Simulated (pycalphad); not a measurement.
CALPHAD calculation (pycalphad, COST 507 light-alloy database (1999)), 1 atm. The database dates from 1999; later assessments differ in places, in temperatures and in the compounds included. Amounts are mole fractions of atoms.

Task: Give the equilibrium state of Al-8.5Fe (at.%) at 752 °C.

Result: LIQUID, fraction 0.704, with 2.1 Fe at.%; AL13FE4, fraction 0.296, with 23.8 Fe at.%.

Task: Give the equilibrium state of Al-8.5Fe (at.%) at 652 °C.

Result: FCC_A1, fraction 0.642, with 0.02 Fe at.%; AL13FE4, fraction 0.358, with 23.7 Fe at.%.

Database names, with the compositions (at.%) that they take in these runs: AL13FE4: Al 76 Fe 24. FCC_A1 is fcc.
